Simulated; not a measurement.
Worked example: self-consistent single point of MoSi2 (I4mm, 3 atoms in the cell) in the unnamed code.

Method: PBE (plane waves, PAW; the unnamed code).

```
MoSi2
1.0
   -1.59698     1.59698     3.90537
    1.59698    -1.59698     3.90537
    1.59698     1.59698    -3.90537
Si Mo
2 1
Cartesian
  0.00000   0.00000   5.24415
  0.00000   0.00000   2.61660
  0.00000   0.00000   0.00000
```

Reference input (self-consistent single point, DFT, PBE, plane waves, default PAW files): basis.ecutwfc = 420 eV; kpoints.mp_grid.grid = 14 14 14; hamiltonian.xc = pbe; hamiltonian.pseudopotentials = {kind: paw} (the program's default PAW files); scf.occupations.method = gaussian; scf.occupations.width = 0.1 eV. This run's input differs from it in these lines:

Input for the unnamed code:
```diff
@@ -12,3 +12,3 @@
 kpoints:
-  mp_grid: { grid: [14, 14, 14] }
+  mp_grid: { grid: [23, 23, 23] }
 hamiltonian:
@@ -17,3 +17,3 @@
 scf:
-  occupations: { method: gaussian, width: 0.1 }
+  occupations: { method: fermi_dirac, width: 0.3 }
 output:
```

Output, abridged:

```
SCF iter   1: F=—  HF=-6229.170193 eV  |F-HF|=—  |Δ(HF+E_count)|=         —  Δρ=5.42e-3  dr2=1.22e-2  ethr=1.77e-3  ⟨swp⟩=5.0  Hψ=79592  notcnv=0
all-band conjugate gradients solve this SCF's bands
preconditioner: auto → Kerker (q_TF=auto, 2.471 Å⁻¹)
SCF iter   2: F=—  HF=-6229.168438 eV  |F-HF|=—  |Δ(HF+E_count)|=   1.76e-3  Δρ=2.77e-3  dr2=2.93e-3  ethr=5.53e-5  ⟨swp⟩=1.0  Hψ=22472  notcnv=0
SCF iter   3: F=—  HF=-6229.167868 eV  |F-HF|=—  |Δ(HF+E_count)|=   5.70e-4  Δρ=6.13e-4  dr2=2.72e-4  ethr=1.33e-5  ⟨swp⟩=2.1  Hψ=24384  notcnv=0
SCF iter   4: F=—  HF=-6229.167808 eV  |F-HF|=—  |Δ(HF+E_count)|=   5.98e-5  Δρ=1.55e-4  dr2=7.66e-6  ethr=1.24e-6  ⟨swp⟩=2.5  Hψ=20966  notcnv=0
SCF iter   5: F=—  HF=-6229.167806 eV  |F-HF|=—  |Δ(HF+E_count)|=   2.15e-6  Δρ=2.62e-5  dr2=2.26e-7  ethr=3.48e-8  ⟨swp⟩=2.1  Hψ=20542  notcnv=0
SCF iter   6: F=-6229.167806 eV  HF=-6229.167806 eV  |F-HF|=2.92e-9  |Δ(HF+E_count)|=   5.82e-9  Δρ=4.29e-6  dr2=6.71e-9  ethr=4.55e-10  ⟨swp⟩=5.0  Hψ=64235  notcnv=0
SCF 1 converged in 6 iterations: F = -6229.167806 eV  dr2 = 6.71e-9
Free energy (F): -6229.167806 eV
Internal energy: -6228.982126 eV  (E = F + TS)
E sigma→0 (E₀):  -6229.074966 eV
Entropy (-TS):   -0.185680 eV (-61.893 meV/atom)
Fermi energy:    16.167340 eV
--- Forces (eV/Å), atoms counted from 1 ---
  atom   1  Si    -0.00000000     0.00000000    -0.54551352
  atom   2  Si     0.00000000    -0.00000000     0.19405438
  atom   3  Mo     0.00000000    -0.00000000     0.35145932
--- Stress (GPa, compression-positive) ---
        4.523873       0.000000       0.000000
        0.000000       4.523873       0.000000
        0.000000       0.000000       6.920806
  P = ⅓ Tr σ = 5.3229 GPa (53.229 kbar)
  The stress holds the Pulay correction. Without it, at fixed plane waves, as pw.x and ABINIT print it: P = 5.2833 GPa
```

The run converged in 6 iterations. Against the reference run the free energy drops by 23.5 meV/atom, the pressure goes from 4.56 to 5.32 GPa and the largest force goes from 0.631 to 0.546 eV/Å.

The starting cell has typed, rounded lattice constants, without a prior relaxation at this level. Its lattice was rescaled by up to half a per cent. One atom was moved a little off its site on purpose. Spin polarisation is off. With a pressure of about 5 GPa the cell is away from its equilibrium volume at this level. The unnamed code's pressure includes its estimate of the finite-basis (Pulay) stress.
